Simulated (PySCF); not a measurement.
Gas-phase reaction: 2 BH₂F + H₂ → B₂H₆ + 2 F

Energies from PySCF, thermal terms from the rigid-rotor harmonic-oscillator model, ideal gas at 1 bar. † marks an energy on the PBE0/def2-TZVP geometry and frequencies; other levels use their own. MP2 and CCSD(T) freeze the core. Open shells (unrestricted): F (multiplicity 2); the rest are closed-shell singlets. Spin-orbit splitting is ignored; it lowers the true energy and changes the entropy of F. B3LYP is the form with VWN-RPA correlation. BH₂F: computed as isolated molecules; such fragments, hydroxides, amides, oligomers or adducts are transient or little studied in the gas. MP2 isn't extrapolated to the basis-set limit. CCSD(T) isn't extrapolated to the basis-set limit.

```csv
level,"ΔH°(298 K), kJ"
B3LYP/def2-TZVP†,816
CCSD(T)/def2-TZVPP†,795
M06-2X/def2-TZVP†,(withheld)
MP2/def2-TZVPP†,(withheld)
PBE/def2-SVP,(withheld)
PBE/def2-TZVP†,(withheld)
PBE0/def2-SVP†,781
r2SCAN/def2-TZVP†,791
ωB97M-V/def2-TZVP†,806
ωB97X-V/def2-TZVP†,799
```

**Question.** Some entries are withheld; supply them.

**Answer.** 
- M06-2X/def2-TZVP†, ΔH°(298 K), kJ: 819
- MP2/def2-TZVPP†, ΔH°(298 K), kJ: 848
- PBE/def2-SVP, ΔH°(298 K), kJ: 837
- PBE/def2-TZVP†, ΔH°(298 K), kJ: 814
